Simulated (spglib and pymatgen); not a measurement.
**Ba₃InIrRuO₉: one structure**

```cif
data_Ba6In2Ir2O18Ru2
_chemical_formula_sum 'Ba6 In2 Ru2 Ir2 O18'
_space_group_name_H-M_alt 'P63mc'
_space_group_IT_number 186
_space_group_name_Hall 'P 6c -2c'
_cell_length_a 5.90735
_cell_length_b 5.90735
_cell_length_c 14.54490
_cell_angle_alpha 90.000
_cell_angle_beta 90.000
_cell_angle_gamma 120.000
loop_
_atom_site_label
_atom_site_type_symbol
_atom_site_symmetry_multiplicity
_atom_site_Wyckoff_symbol
_atom_site_fract_x
_atom_site_fract_y
_atom_site_fract_z
_atom_site_occupancy
Ba1 Ba 2 a 0.00000 0.00000 0.24930 1
Ba2 Ba 2 b 0.33333 0.66667 0.41400 1
Ba3 Ba 2 b 0.33333 0.66667 0.08920 1
In1 In 2 a 0.00000 0.00000 0.00010 1
Ru1 Ru 2 b 0.66667 0.33333 0.33810 1
Ir1 Ir 2 b 0.66667 0.33333 0.16360 1
O1 O 6 c 0.51155 0.02310 0.25100 1
O2 O 6 c 0.34680 0.17340 0.41440 1
O3 O 6 c 0.34760 0.17380 0.08310 1
```

### Question
List the strongest reflections for Cu Kα1 radiation (λ = 1.54056 Å).

### Answer
Simulated powder pattern, Cu Kα1, λ = 1.54056 Å (kinematic, ideal powder, no thermal factors, no anomalous dispersion; the 30 strongest lines at most, above 1 %, up to 2θ = 90°):

| 2θ (°) | d (Å) | I/Imax (%) | hkl |
|---|---|---|---|
| 18.37 | 4.826 | 19 | (1 0 -1 1) |
| 25.29 | 3.519 | 20 | (1 0 -1 3) |
| 30.13 | 2.964 | 54 | (1 0 -1 4) |
| 30.23 | 2.954 | 100 | (1 1 -2 0) |
| 35.47 | 2.529 | 21 | (1 0 -1 5) |
| 39.81 | 2.262 | 15 | (2 0 -2 3) |
| 43.21 | 2.092 | 31 | (2 0 -2 4) |
| 47.17 | 1.925 | 11 | (1 0 -1 7) |
| 47.28 | 1.921 | 13 | (2 0 -2 5) |
| 50.79 | 1.796 | 6.2 | (2 1 -3 3) |
| 53.44 | 1.713 | 7.2 | (1 0 -1 8) |
| 53.64 | 1.707 | 21 | (2 1 -3 4) |
| 53.71 | 1.705 | 20 | (3 0 -3 0) |
| 57.06 | 1.613 | 8.6 | (2 0 -2 7) |
| 57.15 | 1.610 | 12 | (2 1 -3 5) |
| 59.98 | 1.541 | 3.6 | (1 0 -1 9) |
| 62.64 | 1.482 | 6.7 | (2 0 -2 8) |
| 62.88 | 1.477 | 18 | (2 2 -4 0) |
| 65.94 | 1.416 | 8.9 | (2 1 -3 7) |
| 68.64 | 1.366 | 4.0 | (2 0 -2 9) |
| 71.12 | 1.325 | 6.0 | (2 1 -3 8) |
| 71.29 | 1.322 | 9.3 | (3 1 -4 4) |
| 74.31 | 1.275 | 5.2 | (3 1 -4 5) |
| 76.80 | 1.240 | 3.6 | (2 1 -3 9) |
| 79.35 | 1.207 | 4.7 | (4 0 -4 4) |
| 82.20 | 1.172 | 4.6 | (3 1 -4 7) |
| 86.78 | 1.121 | 10 | (1 1 -2 12) |
| 87.04 | 1.119 | 3.8 | (3 1 -4 8) |
| 87.20 | 1.117 | 5.7 | (3 2 -5 4) |
| 87.26 | 1.116 | 11 | (4 1 -5 0) |

The structure is the DFT-relaxed one (GGA, GGA+U or r2SCAN) of Materials Project entry mp-1228718. Analysis: spglib and pymatgen, 0.01 Å.
